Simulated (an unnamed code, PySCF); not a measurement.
Bond stretch in NaH, singlet.

Levels of theory: UHF/cc-pVTZ (PySCF); RHF/cc-pVTZ (PySCF); UKS-TPSSh = unrestricted TPSSh/cc-pVTZ run with PySCF 2.14.0; RKS-TPSSh = restricted TPSSh/cc-pVTZ run with PySCF; UKS-PBE0 = unrestricted PBE0/cc-pVTZ in PySCF; RKS-PBE0 = restricted PBE0/cc-pVTZ run with PySCF; UKS-PBE = unrestricted PBE/cc-pVTZ (unnamed code); RKS-PBE = restricted PBE/cc-pVTZ (unnamed code); UKS-B3LYP/6-31G* = unrestricted B3LYP/6-31G*, spherical d in PySCF 2.14.0; RKS-B3LYP/6-31G* = PySCF 2.14.0 with restricted B3LYP/6-31G*, spherical d; UKS-BP86/6-31G* = PySCF with unrestricted BP86/6-31G*, spherical d; RKS-BP86/6-31G* = restricted BP86/6-31G*, spherical d run with PySCF 2.14.0; UKS-B3LYP/LANL2DZ = PySCF with unrestricted B3LYP/LANL2DZ, with its core potentials past Ne; RKS-B3LYP/LANL2DZ = PySCF 2.14.0 with restricted B3LYP/LANL2DZ, with its core potentials past Ne.

Scanned distances (Å): 1.41, 1.51, 1.64, 1.68, 1.76, 1.84, 1.89, 1.92, 2.00, 2.06, 2.23, 2.36, 2.57, 2.86, 3.09, 3.47, 3.78, 4.17, 4.70, 5.20, 5.64, 6.61, 7.59.

Q: Where does the unrestricted solution first break spin symmetry (<S²> of 0.01 or more)?

A: UHF: between 2.23 and 2.36 Å; UKS-TPSSh: between 2.86 and 3.09 Å; UKS-PBE0: between 2.57 and 2.86 Å; UKS-PBE: between 2.86 and 3.09 Å; UKS-B3LYP/6-31G*: between 2.57 and 2.86 Å; UKS-BP86/6-31G*: between 2.86 and 3.09 Å; UKS-B3LYP/LANL2DZ: between 2.57 and 2.86 Å.

```json
[
 {"R / Å": "1.41", "<S²> UHF": "0.00", "E(RHF) − E(UHF) / eV": "0.000", "<S²> UKS-TPSSh": "0.00", "E(RKS-TPSSh) − E(UKS-TPSSh) / eV": "0.000", "<S²> UKS-PBE0": "0.00", "E(RKS-PBE0) − E(UKS-PBE0) / eV": "0.000", "<S²> UKS-PBE": "0.00", "E(RKS-PBE) − E(UKS-PBE) / eV": "0.000", "<S²> UKS-B3LYP/6-31G*": "0.00", "E(RKS-B3LYP/6-31G*) − E(UKS-B3LYP/6-31G*) / eV": "0.000", "<S²> UKS-BP86/6-31G*": "0.00", "E(RKS-BP86/6-31G*) − E(UKS-BP86/6-31G*) / eV": "0.000", "<S²> UKS-B3LYP/LANL2DZ": "0.00", "E(RKS-B3LYP/LANL2DZ) − E(UKS-B3LYP/LANL2DZ) / eV": "0.000"},
 {"R / Å": "1.51", "<S²> UHF": "0.00", "E(RHF) − E(UHF) / eV": "0.000", "<S²> UKS-TPSSh": "0.00", "E(RKS-TPSSh) − E(UKS-TPSSh) / eV": "0.000", "<S²> UKS-PBE0": "0.00", "E(RKS-PBE0) − E(UKS-PBE0) / eV": "0.000", "<S²> UKS-PBE": "0.00", "E(RKS-PBE) − E(UKS-PBE) / eV": "0.000", "<S²> UKS-B3LYP/6-31G*": "0.00", "E(RKS-B3LYP/6-31G*) − E(UKS-B3LYP/6-31G*) / eV": "0.000", "<S²> UKS-BP86/6-31G*": "0.00", "E(RKS-BP86/6-31G*) − E(UKS-BP86/6-31G*) / eV": "0.000", "<S²> UKS-B3LYP/LANL2DZ": "0.00", "E(RKS-B3LYP/LANL2DZ) − E(UKS-B3LYP/LANL2DZ) / eV": "0.000"},
 {"R / Å": "1.64", "<S²> UHF": "0.00", "E(RHF) − E(UHF) / eV": "0.000", "<S²> UKS-TPSSh": "0.00", "E(RKS-TPSSh) − E(UKS-TPSSh) / eV": "0.000", "<S²> UKS-PBE0": "0.00", "E(RKS-PBE0) − E(UKS-PBE0) / eV": "0.000", "<S²> UKS-PBE": "0.00", "E(RKS-PBE) − E(UKS-PBE) / eV": "0.000", "<S²> UKS-B3LYP/6-31G*": "0.00", "E(RKS-B3LYP/6-31G*) − E(UKS-B3LYP/6-31G*) / eV": "0.000", "<S²> UKS-BP86/6-31G*": "0.00", "E(RKS-BP86/6-31G*) − E(UKS-BP86/6-31G*) / eV": "0.000", "<S²> UKS-B3LYP/LANL2DZ": "0.00", "E(RKS-B3LYP/LANL2DZ) − E(UKS-B3LYP/LANL2DZ) / eV": "0.000"},
 {"R / Å": "1.68", "<S²> UHF": "0.00", "E(RHF) − E(UHF) / eV": "0.000", "<S²> UKS-TPSSh": "0.00", "E(RKS-TPSSh) − E(UKS-TPSSh) / eV": "0.000", "<S²> UKS-PBE0": "0.00", "E(RKS-PBE0) − E(UKS-PBE0) / eV": "0.000", "<S²> UKS-PBE": "0.00", "E(RKS-PBE) − E(UKS-PBE) / eV": "0.000", "<S²> UKS-B3LYP/6-31G*": "0.00", "E(RKS-B3LYP/6-31G*) − E(UKS-B3LYP/6-31G*) / eV": "0.000", "<S²> UKS-BP86/6-31G*": "0.00", "E(RKS-BP86/6-31G*) − E(UKS-BP86/6-31G*) / eV": "0.000", "<S²> UKS-B3LYP/LANL2DZ": "0.00", "E(RKS-B3LYP/LANL2DZ) − E(UKS-B3LYP/LANL2DZ) / eV": "0.000"},
 {"R / Å": "1.76", "<S²> UHF": "0.00", "E(RHF) − E(UHF) / eV": "0.000", "<S²> UKS-TPSSh": "0.00", "E(RKS-TPSSh) − E(UKS-TPSSh) / eV": "0.000", "<S²> UKS-PBE0": "0.00", "E(RKS-PBE0) − E(UKS-PBE0) / eV": "0.000", "<S²> UKS-PBE": "0.00", "E(RKS-PBE) − E(UKS-PBE) / eV": "0.000", "<S²> UKS-B3LYP/6-31G*": "0.00", "E(RKS-B3LYP/6-31G*) − E(UKS-B3LYP/6-31G*) / eV": "0.000", "<S²> UKS-BP86/6-31G*": "0.00", "E(RKS-BP86/6-31G*) − E(UKS-BP86/6-31G*) / eV": "0.000", "<S²> UKS-B3LYP/LANL2DZ": "0.00", "E(RKS-B3LYP/LANL2DZ) − E(UKS-B3LYP/LANL2DZ) / eV": "0.000"},
 {"R / Å": "1.84", "<S²> UHF": "0.00", "E(RHF) − E(UHF) / eV": "0.000", "<S²> UKS-TPSSh": "0.00", "E(RKS-TPSSh) − E(UKS-TPSSh) / eV": "0.000", "<S²> UKS-PBE0": "0.00", "E(RKS-PBE0) − E(UKS-PBE0) / eV": "0.000", "<S²> UKS-PBE": "0.00", "E(RKS-PBE) − E(UKS-PBE) / eV": "0.000", "<S²> UKS-B3LYP/6-31G*": "0.00", "E(RKS-B3LYP/6-31G*) − E(UKS-B3LYP/6-31G*) / eV": "0.000", "<S²> UKS-BP86/6-31G*": "0.00", "E(RKS-BP86/6-31G*) − E(UKS-BP86/6-31G*) / eV": "0.000", "<S²> UKS-B3LYP/LANL2DZ": "0.00", "E(RKS-B3LYP/LANL2DZ) − E(UKS-B3LYP/LANL2DZ) / eV": "0.000"},
 {"R / Å": "1.89", "<S²> UHF": "0.00", "E(RHF) − E(UHF) / eV": "0.000", "<S²> UKS-TPSSh": "0.00", "E(RKS-TPSSh) − E(UKS-TPSSh) / eV": "0.000", "<S²> UKS-PBE0": "0.00", "E(RKS-PBE0) − E(UKS-PBE0) / eV": "0.000", "<S²> UKS-PBE": "0.00", "E(RKS-PBE) − E(UKS-PBE) / eV": "0.000", "<S²> UKS-B3LYP/6-31G*": "0.00", "E(RKS-B3LYP/6-31G*) − E(UKS-B3LYP/6-31G*) / eV": "0.000", "<S²> UKS-BP86/6-31G*": "0.00", "E(RKS-BP86/6-31G*) − E(UKS-BP86/6-31G*) / eV": "0.000", "<S²> UKS-B3LYP/LANL2DZ": "0.00", "E(RKS-B3LYP/LANL2DZ) − E(UKS-B3LYP/LANL2DZ) / eV": "0.000"},
 {"R / Å": "1.92", "<S²> UHF": "0.00", "E(RHF) − E(UHF) / eV": "0.000", "<S²> UKS-TPSSh": "0.00", "E(RKS-TPSSh) − E(UKS-TPSSh) / eV": "0.000", "<S²> UKS-PBE0": "0.00", "E(RKS-PBE0) − E(UKS-PBE0) / eV": "0.000", "<S²> UKS-PBE": "0.00", "E(RKS-PBE) − E(UKS-PBE) / eV": "0.000", "<S²> UKS-B3LYP/6-31G*": "0.00", "E(RKS-B3LYP/6-31G*) − E(UKS-B3LYP/6-31G*) / eV": "0.000", "<S²> UKS-BP86/6-31G*": "0.00", "E(RKS-BP86/6-31G*) − E(UKS-BP86/6-31G*) / eV": "0.000", "<S²> UKS-B3LYP/LANL2DZ": "0.00", "E(RKS-B3LYP/LANL2DZ) − E(UKS-B3LYP/LANL2DZ) / eV": "0.000"},
 {"R / Å": "2.00", "<S²> UHF": "0.00", "E(RHF) − E(UHF) / eV": "0.000", "<S²> UKS-TPSSh": "0.00", "E(RKS-TPSSh) − E(UKS-TPSSh) / eV": "0.000", "<S²> UKS-PBE0": "0.00", "E(RKS-PBE0) − E(UKS-PBE0) / eV": "0.000", "<S²> UKS-PBE": "0.00", "E(RKS-PBE) − E(UKS-PBE) / eV": "0.000", "<S²> UKS-B3LYP/6-31G*": "0.00", "E(RKS-B3LYP/6-31G*) − E(UKS-B3LYP/6-31G*) / eV": "0.000", "<S²> UKS-BP86/6-31G*": "0.00", "E(RKS-BP86/6-31G*) − E(UKS-BP86/6-31G*) / eV": "0.000", "<S²> UKS-B3LYP/LANL2DZ": "0.00", "E(RKS-B3LYP/LANL2DZ) − E(UKS-B3LYP/LANL2DZ) / eV": "0.000"},
 {"R / Å": "2.06", "<S²> UHF": "0.00", "E(RHF) − E(UHF) / eV": "0.000", "<S²> UKS-TPSSh": "0.00", "E(RKS-TPSSh) − E(UKS-TPSSh) / eV": "0.000", "<S²> UKS-PBE0": "0.00", "E(RKS-PBE0) − E(UKS-PBE0) / eV": "0.000", "<S²> UKS-PBE": "0.00", "E(RKS-PBE) − E(UKS-PBE) / eV": "0.000", "<S²> UKS-B3LYP/6-31G*": "0.00", "E(RKS-B3LYP/6-31G*) − E(UKS-B3LYP/6-31G*) / eV": "0.000", "<S²> UKS-BP86/6-31G*": "0.00", "E(RKS-BP86/6-31G*) − E(UKS-BP86/6-31G*) / eV": "0.000", "<S²> UKS-B3LYP/LANL2DZ": "0.00", "E(RKS-B3LYP/LANL2DZ) − E(UKS-B3LYP/LANL2DZ) / eV": "0.000"},
 {"R / Å": "2.23", "<S²> UHF": "0.00", "E(RHF) − E(UHF) / eV": "0.000", "<S²> UKS-TPSSh": "0.00", "E(RKS-TPSSh) − E(UKS-TPSSh) / eV": "0.000", "<S²> UKS-PBE0": "0.00", "E(RKS-PBE0) − E(UKS-PBE0) / eV": "0.000", "<S²> UKS-PBE": "0.00", "E(RKS-PBE) − E(UKS-PBE) / eV": "0.000", "<S²> UKS-B3LYP/6-31G*": "0.00", "E(RKS-B3LYP/6-31G*) − E(UKS-B3LYP/6-31G*) / eV": "0.000", "<S²> UKS-BP86/6-31G*": "0.00", "E(RKS-BP86/6-31G*) − E(UKS-BP86/6-31G*) / eV": "0.000", "<S²> UKS-B3LYP/LANL2DZ": "0.00", "E(RKS-B3LYP/LANL2DZ) − E(UKS-B3LYP/LANL2DZ) / eV": "0.000"},
 {"R / Å": "2.36", "<S²> UHF": "0.14", "E(RHF) − E(UHF) / eV": "0.005", "<S²> UKS-TPSSh": "0.00", "E(RKS-TPSSh) − E(UKS-TPSSh) / eV": "0.000", "<S²> UKS-PBE0": "0.00", "E(RKS-PBE0) − E(UKS-PBE0) / eV": "0.000", "<S²> UKS-PBE": "0.00", "E(RKS-PBE) − E(UKS-PBE) / eV": "0.000", "<S²> UKS-B3LYP/6-31G*": "0.00", "E(RKS-B3LYP/6-31G*) − E(UKS-B3LYP/6-31G*) / eV": "0.000", "<S²> UKS-BP86/6-31G*": "0.00", "E(RKS-BP86/6-31G*) − E(UKS-BP86/6-31G*) / eV": "0.000", "<S²> UKS-B3LYP/LANL2DZ": "0.00", "E(RKS-B3LYP/LANL2DZ) − E(UKS-B3LYP/LANL2DZ) / eV": "0.000"},
 {"R / Å": "2.57", "<S²> UHF": "0.45", "E(RHF) − E(UHF) / eV": "0.081", "<S²> UKS-TPSSh": "0.00", "E(RKS-TPSSh) − E(UKS-TPSSh) / eV": "0.000", "<S²> UKS-PBE0": "0.00", "E(RKS-PBE0) − E(UKS-PBE0) / eV": "0.000", "<S²> UKS-PBE": "0.00", "E(RKS-PBE) − E(UKS-PBE) / eV": "0.000", "<S²> UKS-B3LYP/6-31G*": "0.00", "E(RKS-B3LYP/6-31G*) − E(UKS-B3LYP/6-31G*) / eV": "0.000", "<S²> UKS-BP86/6-31G*": "0.00", "E(RKS-BP86/6-31G*) − E(UKS-BP86/6-31G*) / eV": "0.000", "<S²> UKS-B3LYP/LANL2DZ": "0.00", "E(RKS-B3LYP/LANL2DZ) − E(UKS-B3LYP/LANL2DZ) / eV": "0.000"},
 {"R / Å": "2.86", "<S²> UHF": "0.70", "E(RHF) − E(UHF) / eV": "0.290", "<S²> UKS-TPSSh": "0.00", "E(RKS-TPSSh) − E(UKS-TPSSh) / eV": "0.000", "<S²> UKS-PBE0": "0.14", "E(RKS-PBE0) − E(UKS-PBE0) / eV": "0.008", "<S²> UKS-PBE": "0.00", "E(RKS-PBE) − E(UKS-PBE) / eV": "0.000", "<S²> UKS-B3LYP/6-31G*": "0.13", "E(RKS-B3LYP/6-31G*) − E(UKS-B3LYP/6-31G*) / eV": "0.006", "<S²> UKS-BP86/6-31G*": "0.00", "E(RKS-BP86/6-31G*) − E(UKS-BP86/6-31G*) / eV": "0.000", "<S²> UKS-B3LYP/LANL2DZ": "0.06", "E(RKS-B3LYP/LANL2DZ) − E(UKS-B3LYP/LANL2DZ) / eV": "0.001"},
 {"R / Å": "3.09", "<S²> UHF": "0.81", "E(RHF) − E(UHF) / eV": "0.503", "<S²> UKS-TPSSh": "0.27", "E(RKS-TPSSh) − E(UKS-TPSSh) / eV": "0.023", "<S²> UKS-PBE0": "0.33", "E(RKS-PBE0) − E(UKS-PBE0) / eV": "0.053", "<S²> UKS-PBE": "0.19", "E(RKS-PBE) − E(UKS-PBE) / eV": "0.013", "<S²> UKS-B3LYP/6-31G*": "0.33", "E(RKS-B3LYP/6-31G*) − E(UKS-B3LYP/6-31G*) / eV": "0.049", "<S²> UKS-BP86/6-31G*": "0.16", "E(RKS-BP86/6-31G*) − E(UKS-BP86/6-31G*) / eV": "0.011", "<S²> UKS-B3LYP/LANL2DZ": "0.29", "E(RKS-B3LYP/LANL2DZ) − E(UKS-B3LYP/LANL2DZ) / eV": "0.037"},
 {"R / Å": "3.47", "<S²> UHF": "0.91", "E(RHF) − E(UHF) / eV": "0.883", "<S²> UKS-TPSSh": "0.56", "E(RKS-TPSSh) − E(UKS-TPSSh) / eV": "0.146", "<S²> UKS-PBE0": "0.57", "E(RKS-PBE0) − E(UKS-PBE0) / eV": "0.184", "<S²> UKS-PBE": "0.44", "E(RKS-PBE) − E(UKS-PBE) / eV": "0.082", "<S²> UKS-B3LYP/6-31G*": "0.55", "E(RKS-B3LYP/6-31G*) − E(UKS-B3LYP/6-31G*) / eV": "0.174", "<S²> UKS-BP86/6-31G*": "0.41", "E(RKS-BP86/6-31G*) − E(UKS-BP86/6-31G*) / eV": "0.077", "<S²> UKS-B3LYP/LANL2DZ": "0.53", "E(RKS-B3LYP/LANL2DZ) − E(UKS-B3LYP/LANL2DZ) / eV": "0.161"},
 {"R / Å": "3.78", "<S²> UHF": "0.95", "E(RHF) − E(UHF) / eV": "1.188", "<S²> UKS-TPSSh": "0.68", "E(RKS-TPSSh) − E(UKS-TPSSh) / eV": "0.271", "<S²> UKS-PBE0": "0.71", "E(RKS-PBE0) − E(UKS-PBE0) / eV": "0.316", "<S²> UKS-PBE": "0.57", "E(RKS-PBE) − E(UKS-PBE) / eV": "0.158", "<S²> UKS-B3LYP/6-31G*": "0.67", "E(RKS-B3LYP/6-31G*) − E(UKS-B3LYP/6-31G*) / eV": "0.300", "<S²> UKS-BP86/6-31G*": "0.56", "E(RKS-BP86/6-31G*) − E(UKS-BP86/6-31G*) / eV": "0.155", "<S²> UKS-B3LYP/LANL2DZ": "0.66", "E(RKS-B3LYP/LANL2DZ) − E(UKS-B3LYP/LANL2DZ) / eV": "0.291"},
 {"R / Å": "4.17", "<S²> UHF": "0.98", "E(RHF) − E(UHF) / eV": "1.542", "<S²> UKS-TPSSh": "0.76", "E(RKS-TPSSh) − E(UKS-TPSSh) / eV": "0.421", "<S²> UKS-PBE0": "0.84", "E(RKS-PBE0) − E(UKS-PBE0) / eV": "0.491", "<S²> UKS-PBE": "0.69", "E(RKS-PBE) − E(UKS-PBE) / eV": "0.260", "<S²> UKS-B3LYP/6-31G*": "0.78", "E(RKS-B3LYP/6-31G*) − E(UKS-B3LYP/6-31G*) / eV": "0.462", "<S²> UKS-BP86/6-31G*": "0.69", "E(RKS-BP86/6-31G*) − E(UKS-BP86/6-31G*) / eV": "0.262", "<S²> UKS-B3LYP/LANL2DZ": "0.77", "E(RKS-B3LYP/LANL2DZ) − E(UKS-B3LYP/LANL2DZ) / eV": "0.462"},
 {"R / Å": "4.70", "<S²> UHF": "0.99", "E(RHF) − E(UHF) / eV": "1.960", "<S²> UKS-TPSSh": "0.83", "E(RKS-TPSSh) − E(UKS-TPSSh) / eV": "0.594", "<S²> UKS-PBE0": "0.97", "E(RKS-PBE0) − E(UKS-PBE0) / eV": "0.725", "<S²> UKS-PBE": "0.80", "E(RKS-PBE) − E(UKS-PBE) / eV": "0.387", "<S²> UKS-B3LYP/6-31G*": "0.87", "E(RKS-B3LYP/6-31G*) − E(UKS-B3LYP/6-31G*) / eV": "0.665", "<S²> UKS-BP86/6-31G*": "0.80", "E(RKS-BP86/6-31G*) − E(UKS-BP86/6-31G*) / eV": "0.399", "<S²> UKS-B3LYP/LANL2DZ": "0.87", "E(RKS-B3LYP/LANL2DZ) − E(UKS-B3LYP/LANL2DZ) / eV": "0.678"},
 {"R / Å": "5.20", "<S²> UHF": "1.00", "E(RHF) − E(UHF) / eV": "2.290", "<S²> UKS-TPSSh": "0.86", "E(RKS-TPSSh) − E(UKS-TPSSh) / eV": "0.720", "<S²> UKS-PBE0": "1.00", "E(RKS-PBE0) − E(UKS-PBE0) / eV": "0.921", "<S²> UKS-PBE": "0.88", "E(RKS-PBE) − E(UKS-PBE) / eV": "0.487", "<S²> UKS-B3LYP/6-31G*": "0.94", "E(RKS-B3LYP/6-31G*) − E(UKS-B3LYP/6-31G*) / eV": "0.828", "<S²> UKS-BP86/6-31G*": "0.86", "E(RKS-BP86/6-31G*) − E(UKS-BP86/6-31G*) / eV": "0.507", "<S²> UKS-B3LYP/LANL2DZ": "0.94", "E(RKS-B3LYP/LANL2DZ) − E(UKS-B3LYP/LANL2DZ) / eV": "0.855"},
 {"R / Å": "5.64", "<S²> UHF": "1.00", "E(RHF) − E(UHF) / eV": "2.534", "<S²> UKS-TPSSh": "0.88", "E(RKS-TPSSh) − E(UKS-TPSSh) / eV": "0.807", "<S²> UKS-PBE0": "1.00", "E(RKS-PBE0) − E(UKS-PBE0) / eV": "1.056", "<S²> UKS-PBE": "1.00", "E(RKS-PBE) − E(UKS-PBE) / eV": "0.579", "<S²> UKS-B3LYP/6-31G*": "0.98", "E(RKS-B3LYP/6-31G*) − E(UKS-B3LYP/6-31G*) / eV": "0.949", "<S²> UKS-BP86/6-31G*": "0.90", "E(RKS-BP86/6-31G*) − E(UKS-BP86/6-31G*) / eV": "0.583", "<S²> UKS-B3LYP/LANL2DZ": "0.98", "E(RKS-B3LYP/LANL2DZ) − E(UKS-B3LYP/LANL2DZ) / eV": "0.988"},
 {"R / Å": "6.61", "<S²> UHF": "1.00", "E(RHF) − E(UHF) / eV": "2.941", "<S²> UKS-TPSSh": "0.90", "E(RKS-TPSSh) − E(UKS-TPSSh) / eV": "0.932", "<S²> UKS-PBE0": "1.00", "E(RKS-PBE0) − E(UKS-PBE0) / eV": "1.253", "<S²> UKS-PBE": "1.00", "E(RKS-PBE) − E(UKS-PBE) / eV": "0.706", "<S²> UKS-B3LYP/6-31G*": "1.00", "E(RKS-B3LYP/6-31G*) − E(UKS-B3LYP/6-31G*) / eV": "1.137", "<S²> UKS-BP86/6-31G*": "1.00", "E(RKS-BP86/6-31G*) − E(UKS-BP86/6-31G*) / eV": "0.695", "<S²> UKS-B3LYP/LANL2DZ": "1.00", "E(RKS-B3LYP/LANL2DZ) − E(UKS-B3LYP/LANL2DZ) / eV": "1.205"},
 {"R / Å": "7.59", "<S²> UHF": "1.00", "E(RHF) − E(UHF) / eV": "3.215", "<S²> UKS-TPSSh": "1.00", "E(RKS-TPSSh) − E(UKS-TPSSh) / eV": "0.900", "<S²> UKS-PBE0": "1.00", "E(RKS-PBE0) − E(UKS-PBE0) / eV": "1.365", "<S²> UKS-PBE": "1.00", "E(RKS-PBE) − E(UKS-PBE) / eV": "0.769", "<S²> UKS-B3LYP/6-31G*": "1.00", "E(RKS-B3LYP/6-31G*) − E(UKS-B3LYP/6-31G*) / eV": "1.236", "<S²> UKS-BP86/6-31G*": "1.00", "E(RKS-BP86/6-31G*) − E(UKS-BP86/6-31G*) / eV": "0.757", "<S²> UKS-B3LYP/LANL2DZ": "1.00", "E(RKS-B3LYP/LANL2DZ) − E(UKS-B3LYP/LANL2DZ) / eV": "1.323"}
]
```
